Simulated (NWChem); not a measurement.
CH3BO3; SMILES C(=O)B(O)O

```xyz
8

O     -0.0013    -1.9099     0.0000
C     -0.7160    -0.9280     0.0000
B     -0.0088     0.5183     0.0000
O      1.3409     0.5118     0.0000
O     -0.7473     1.6475     0.0000
H     -1.8304    -1.0504     0.0000
H      1.6361    -0.4135     0.0000
H     -0.2048     2.4451     0.0000
```
Atoms are numbered in this order, from 1.

All runs: NWChem. The geometry was optimised at PBE0/def2-SVP. Total energies compare along this basis series because the functional is fixed.

```json
[
 {"level": "PBE/pcseg-1", "basis functions": "85", "energy (Ha)": "-290.1523", "highest occupied level (eV)": "-5.83", "orbital gap (eV)": "2.84", "dipole (D)": "1.60", "relative time": "3"},
 {"level": "PBE/aug-pcseg-1", "basis functions": "142", "energy (Ha)": "-290.1730", "highest occupied level (eV)": "-5.99", "orbital gap (eV)": "2.80", "dipole (D)": "1.58", "relative time": "10"},
 {"level": "PBE/pcseg-2", "basis functions": "192", "energy (Ha)": "-290.3285", "highest occupied level (eV)": "-5.96", "orbital gap (eV)": "2.78", "dipole (D)": "1.57", "relative time": "10"},
 {"level": "PBE/STO-3G", "basis functions": "28", "energy (Ha)": "-286.2437", "highest occupied level (eV)": "-1.92", "orbital gap (eV)": "2.68", "dipole (D)": "1.56", "relative time": "1"},
 {"level": "PBE/def2-SVP", "basis functions": "85", "energy (Ha)": "-289.9842", "highest occupied level (eV)": "-5.60", "orbital gap (eV)": "2.80", "dipole (D)": "1.55", "relative time": "3"}
]
```

The last column is a rough cost ratio, cheapest run = 1.
